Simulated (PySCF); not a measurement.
C2H10AsNO2Si (SMILES CN(C)[Si](O)(O)[AsH2]), singlet, at a GFN2-xTB geometry; PySCF with CASSCF(6,8)/STO-3G.

Here is a job for PySCF.
```python
from pyscf import gto, scf, mcscf
import numpy

mol = gto.Mole()
mol.atom = '''
    C    -1.980160    1.203034   -0.663636
    N    -1.633441    0.166647    0.272162
    C    -2.791145   -0.521757    0.786526
    Si   -0.081841   -0.603081    0.237812
    O     0.104481   -1.846099   -0.805681
    O     0.093079   -1.319638    1.705476
    As    1.559039    0.836726   -0.489101
    H    -1.072848    1.701850   -1.011896
    H    -2.514246    0.803524   -1.535440
    H    -2.622396    1.945562   -0.180076
    H    -3.454094    0.186928    1.292322
    H    -3.360047   -1.010890   -0.014263
    H    -2.475051   -1.279259    1.498407
    H    -0.204633   -2.717204   -0.565601
    H     0.022364   -0.775236    2.484331
    H     1.282650    1.849717    0.594692
    H     2.577231    0.197895    0.407640
'''
mol.basis = 'sto-3g'
mol.charge = 0
mol.spin = 0
mol.verbose = 4
mol.build()

mf = scf.RHF(mol)
mf.kernel()
mc = mcscf.CASSCF(mf, 8, 6)
mc.fix_spin_(ss=0.0)
mc.kernel()
occ = numpy.linalg.eigvalsh(mc.fcisolver.make_rdm1(mc.ci, mc.ncas, mc.nelecas))[::-1]
ss = mc.fcisolver.spin_square(mc.ci, mc.ncas, mc.nelecas)[0]
print('natural occupations', occ.round(4), ' <S^2>', round(ss, 4))
```

Write the output that PySCF gives for this input, abridged.


```
PySCF version 2.14.0

[INPUT] verbose = 4
[INPUT] num. atoms = 17
[INPUT] num. electrons = 92
[INPUT] charge = 0
[INPUT] spin (= nelec alpha-beta = 2S) = 0
[INPUT] symmetry False subgroup None
[INPUT] Mole.unit = angstrom
[INPUT] Symbol           X                Y                Z      unit          X                Y                Z       unit  Magmom
[...]
nuclear repulsion = 681.306459598237
number of shells = 38
number of NR pGTOs = 186
number of NR cGTOs = 62
basis = sto-3g
ecp = {}

******** <class 'pyscf.scf.hf.RHF'> ********
method = RHF
initial guess = minao
damping factor = 0
level_shift factor = 0
DIIS = <class 'pyscf.scf.diis.CDIIS'>
diis_start_cycle = 1
diis_space = 8
diis_damp = 0
SCF conv_tol = 1e-09
SCF conv_tol_grad = None
SCF max_cycles = 50
direct_scf = True
direct_scf_tol = 1e-13
Set gradient conv threshold to 3.16228e-05
Initial guess from minao.
init E= -2774.99778743766
[...]
cycle= 1 E= -2776.81377492985  delta_E= -1.82  |g|= 0.707  |ddm|= 4.94
[...]
cycle= 2 E= -2777.01152686491  delta_E= -0.198  |g|= 0.133  |ddm|= 1.27
[...]
cycle= 3 E= -2777.01823932374  delta_E= -0.00671  |g|= 0.03  |ddm|= 0.229
[...]
cycle= 4 E= -2777.0187876939  delta_E= -0.000548  |g|= 0.00661  |ddm|= 0.0764
[...]
cycle= 5 E= -2777.01881320057  delta_E= -2.55e-05  |g|= 0.00149  |ddm|= 0.0171
[...]
cycle= 6 E= -2777.01881461954  delta_E= -1.42e-06  |g|= 0.000481  |ddm|= 0.00394
[...]
cycle= 7 E= -2777.01881477423  delta_E= -1.55e-07  |g|= 8e-05  |ddm|= 0.00144
[...]
cycle= 8 E= -2777.01881477947  delta_E= -5.24e-09  |g|= 2.06e-05  |ddm|= 0.000265
[...]
cycle= 9 E= -2777.01881477982  delta_E= -3.47e-10  |g|= 4.52e-06  |ddm|= 7.36e-05
[...]
Extra cycle  E= -2777.01881477983  delta_E= -1.73e-11  |g|= 1.89e-06  |ddm|= 1.05e-05
converged SCF energy = -2777.01881477983

******** <class 'pyscf.mcscf.mc1step.CASSCF'> ********
CAS (3e+3e, 8o), ncore = 43, nvir = 11
max_cycle_macro = 50
max_cycle_micro = 4
conv_tol = 1e-07
conv_tol_grad = None
orbital rotation max_stepsize = 0.02
orbital rotation threshold for CI restart = 0.01
augmented hessian ah_max_cycle = 30
augmented hessian ah_conv_tol = 1e-12
augmented hessian ah_linear dependence = 1e-14
augmented hessian ah_level shift = 1e-08
augmented hessian ah_start_tol = 2.5
augmented hessian ah_start_cycle = 3
augmented hessian ah_grad_trust_region = 3
kf_trust_region = 3
kf_interval = 4
ci_response_space = 4
ci_grad_trust_region = 3
with_dep4 0
natorb = False
canonicalization = True
sorting_mo_energy = False
ao2mo_level = 2
internal_rotation = False
******** <class 'pyscf.fci.addons.SpinPenaltyFCISolver'> ********
max. cycles = 50
conv_tol = 1e-08
davidson only = True
linear dependence = 1e-12
level shift = 0.001
max iter space = 12
nroots = 1
pspace_size = 400
spin = None
CASCI E = -2777.02765586130  S^2 = 0.0000000
Set conv_tol_grad to 0.000316228
macro iter   1 ( 21 JK    4 micro), CASSCF E = -2777.03515975545  dE = -7.50389416e-03  S^2 = 0.0000000
               |grad[o]|=0.0111  |grad[c]|=0.0718  |ddm|=0.0331  |maxRot[o]|=0.268
macro iter   2 ( 21 JK    4 micro), CASSCF E = -2777.04350818123  dE = -8.34842578e-03  S^2 = 0.0000000
               |grad[o]|=0.014  |grad[c]|=0.0445  |ddm|=0.0458  |maxRot[o]|=0.241
macro iter   3 ( 21 JK    4 micro), CASSCF E = -2777.04800336812  dE = -4.49518689e-03  S^2 = 0.0000000
               |grad[o]|=0.0139  |grad[c]|=0.0374  |ddm|=0.0103  |maxRot[o]|=0.114
macro iter   4 ( 21 JK    4 micro), CASSCF E = -2777.05089064254  dE = -2.88727442e-03  S^2 = 0.0000000
               |grad[o]|=0.00978  |grad[c]|=0.0214  |ddm|=0.00512  |maxRot[o]|=0.107
macro iter   5 ( 21 JK    4 micro), CASSCF E = -2777.05149797906  dE = -6.07336514e-04  S^2 = 0.0000000
               |grad[o]|=0.00867  |grad[c]|=0.0293  |ddm|=0.0146  |maxRot[o]|=0.0378
macro iter   6 ( 21 JK    4 micro), CASSCF E = -2777.05160236954  dE = -1.04390483e-04  S^2 = 0.0000000
               |grad[o]|=0.00763  |grad[c]|=0.0316  |ddm|=0.017  |maxRot[o]|=0.0344
[...]
               |grad[o]|=0.00585  |grad[c]|=0.00374  |ddm|=0.00305  |maxRot[o]|=0.0474
macro iter  18 ( 21 JK    4 micro), CASSCF E = -2777.05726144661  dE = -8.14075133e-05  S^2 = 0.0000000
               |grad[o]|=0.00484  |grad[c]|=0.00877  |ddm|=0.00433  |maxRot[o]|= 0.03
macro iter  19 ( 21 JK    4 micro), CASSCF E = -2777.05730055101  dE = -3.91044073e-05  S^2 = 0.0000000
               |grad[o]|=0.00461  |grad[c]|=0.014  |ddm|=0.00695  |maxRot[o]|=0.0297
macro iter  20 ( 21 JK    4 micro), CASSCF E = -2777.05728799899  dE =  1.25520223e-05  S^2 = 0.0000000
               |grad[o]|=0.00473  |grad[c]|=0.0178  |ddm|=0.00876  |maxRot[o]|=0.037
macro iter  21 ( 21 JK    4 micro), CASSCF E = -2777.05804053529  dE = -7.52536302e-04  S^2 = 0.0000000
               |grad[o]|=0.00503  |grad[c]|=0.00325  |ddm|=0.00211  |maxRot[o]|= 0.05
macro iter  22 ( 21 JK    4 micro), CASSCF E = -2777.05822321416  dE = -1.82678871e-04  S^2 = 0.0000000
               |grad[o]|=0.00396  |grad[c]|=0.00901  |ddm|=0.00451  |maxRot[o]|=0.142
macro iter  23 ( 21 JK    4 micro), CASSCF E = -2777.05827427222  dE = -5.10580585e-05  S^2 = 0.0000000
               |grad[o]|=0.00373  |grad[c]|=0.0134  |ddm|=0.00588  |maxRot[o]|=0.123
macro iter  24 ( 21 JK    4 micro), CASSCF E = -2777.05831659996  dE = -4.23277384e-05  S^2 = 0.0000000
               |grad[o]|=0.00386  |grad[c]|=0.0174  |ddm|=0.00763  |maxRot[o]|=0.0949
macro iter  25 (  7 JK    2 micro), CASSCF E = -2777.05911847161  dE = -8.01871649e-04  S^2 = 0.0000000
               |grad[o]|=0.00407  |grad[c]|=0.0126  |ddm|=0.00683  |maxRot[o]|=0.064
macro iter  26 (  6 JK    2 micro), CASSCF E = -2777.05947582066  dE = -3.57349051e-04  S^2 = 0.0000000
               |grad[o]|=0.00252  |grad[c]|=0.0076  |ddm|=0.00466  |maxRot[o]|=0.0478
macro iter  27 ( 17 JK    4 micro), CASSCF E = -2777.05928422798  dE =  1.91592685e-04  S^2 = 0.0000000
               |grad[o]|=0.00147  |grad[c]|=0.00522  |ddm|=0.00274  |maxRot[o]|=0.0654
macro iter  28 ( 20 JK    4 micro), CASSCF E = -2777.05951450594  dE = -2.30277967e-04  S^2 = 0.0000000
               |grad[o]|=0.00225  |grad[c]|=0.00285  |ddm|=0.000899  |maxRot[o]|=0.0401
macro iter  29 ( 17 JK    4 micro), CASSCF E = -2777.05949782838  dE =  1.66775644e-05  S^2 = 0.0000000
               |grad[o]|=0.00114  |grad[c]|=0.00484  |ddm|=0.00195  |maxRot[o]|=0.00847
macro iter  30 ( 21 JK    4 micro), CASSCF E = -2777.05959589339  dE = -9.80650088e-05  S^2 = 0.0000000
               |grad[o]|=0.00138  |grad[c]|=0.00166  |ddm|=0.000806  |maxRot[o]|=0.0265
macro iter  31 ( 10 JK    4 micro), CASSCF E = -2777.05960987452  dE = -1.39811327e-05  S^2 = 0.0000000
               |grad[o]|=0.000558  |grad[c]|=0.00141  |ddm|=0.00113  |maxRot[o]|=0.00931
macro iter  32 ( 10 JK    4 micro), CASSCF E = -2777.05961843731  dE = -8.56279212e-06  S^2 = 0.0000000
               |grad[o]|=0.000464  |grad[c]|=0.000859  |ddm|=0.000532  |maxRot[o]|=0.00855
macro iter  33 (  7 JK    2 micro), CASSCF E = -2777.05962191207  dE = -3.47475498e-06  S^2 = 0.0000000
               |grad[o]|=0.000256  |grad[c]|=0.000231  |ddm|=0.0003  |maxRot[o]|=0.00599
macro iter  34 (  5 JK    1 micro), CASSCF E = -2777.05962246092  dE = -5.48856406e-07  S^2 = 0.0000000
               |grad[o]|=9.23e-05  |grad[c]|=0.000366  |ddm|=0.000108  |maxRot[o]|=0.00303
macro iter  35 (  3 JK    1 micro), CASSCF E = -2777.05962250917  dE = -4.82427822e-08  S^2 = 0.0000000
               |grad[o]|=4.3e-05  |grad[c]|=0.000145  |ddm|=4.5e-05  |maxRot[o]|=0.000861
1-step CASSCF converged in  35 macro (618 JK 127 micro) steps
CASSCF canonicalization
Density matrix diagonal elements [1.96881144 1.98431222 1.97867579 0.02308455 0.02538609 0.00975687
 0.00279256 0.00718048]
CASSCF energy = -2777.05962250917
CASCI E = -2777.05962250917  E(CI) = -7.17599407892840  S^2 = 0.0000000
natural occupations [1.9857e+00 1.9788e+00 1.9678e+00 3.2300e-02 2.1300e-02 1.1800e-02
 1.3000e-03 1.1000e-03]  <S^2> 0.0
```
